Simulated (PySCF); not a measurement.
Gas-phase reaction: 3 GaNH₂ + 4 HCl → GaCl₂NH₂ + 2 GaH₂Cl + 2 NH₂

Computed with PySCF and rigid-rotor harmonic-oscillator thermochemistry at 1 bar. † marks an energy on the PBE0/def2-TZVP geometry and frequencies; other levels use their own. MP2 and CCSD(T) freeze the core. 6-31G* has spherical d functions here. Open shells (unrestricted): NH₂ (multiplicity 2); the rest are closed-shell singlets. B3LYP is the form with VWN-RPA correlation. Ga: all electrons, no relativistic terms. GaNH₂, GaCl₂NH₂, GaH₂Cl: computed as isolated molecules; such fragments, hydroxides, amides, oligomers or adducts are transient or little studied in the gas. MP2 isn't extrapolated to the basis-set limit; its ΔH°(298 K) is -94.2 kJ in def2-SVP and -54.5 kJ in def2-TZVPP. CCSD(T) isn't extrapolated to the basis-set limit; its ΔH°(298 K) is -77.0 kJ in def2-SVP and -56.2 kJ in def2-TZVPP. The harmonic model lacks anharmonicity and excited electronic states, which grow with temperature; levels with a mode under 35 cm⁻¹ are left out. Soft modes under 120 cm⁻¹ make the harmonic entropy rough for GaCl₂NH₂. Warning, point group unlike the PBE0 one: GaCl₂NH₂ (B3LYP/6-31G*, PBE/def2-SVP).

| level | ΔE electronic, kJ | ΔH°(298 K), kJ | ΔS°(298 K), J/K | ΔG°(2000 K), kJ |
|---|---|---|---|---|
| B3LYP/6-31G* | -17 | -29 | -241 | 428 |
| CCSD(T)/def2-SVP† | -65 | -77 | -234 | 366 |
| HF/6-31G* | -278 | -293 | -243 | 169 |
| HF/def2-TZVP† | -230 | -242 | -234 | 202 |
| MP2/def2-SVP† | -82 | -94 | -234 | 349 |
| MP2/def2-TZVPP† | -42 | -54 | -234 | 389 |
| PBE/def2-SVP | -7 | -18 | -237 | 431 |
| PBE/def2-TZVP† | 17 | 5 | -234 | 449 |
| PBE0/def2-QZVP† | -35 | -47 | -234 | 397 |
| PBE0/def2-TZVP | -49 | -61 | -234 | 383 |
ΔH° is lowest at HF/6-31G* and highest at PBE/def2-TZVP†. No reference value is set beside these.
